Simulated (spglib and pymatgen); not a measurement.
Film: Ti4MnBi2, I4/mcm (No. 140), a = b = 10.5665 Å, c = 5.0393 Å, α = β = γ = 90.00°.

Substrate: InP, F-43m (No. 216), a = b = c = 5.9039 Å, α = β = γ = 90.00°; face (111).

Task: Find a small coincidence cell for low-index faces of Ti4MnBi2 on InP (111), and its misfit.

Result: This is not unique; one that fits is lattice matching after Zur and McGill, cells up to 250 Å², about 3 % in length and 1 % in angle, strain as put on the film; geometry alone, chemistry at the interface ignored.

| film face | film meshes | substrate meshes | area (Å²) | side 1 (Å) | side 2 (Å) | angle (°) | strain 1 (%) | strain 2 (%) |
|---|---|---|---|---|---|---|---|---|
| (001) | none | – | – | – | – | – | – | – |
| (100) | 4 | 15 | 226.4 | 15.05 | 15.05 | 87.8 | +3.1 | +3.1 |
| (110) | none | – | – | – | – | – | – | – |
| (101) | none | – | – | – | – | – | – | – |

InP: Structure: Materials Project mp-20351, relaxed with DFT.

Coordinates from mp-569743 of the Materials Project (computed, not measured). Analysis: spglib and pymatgen, 0.01 Å.
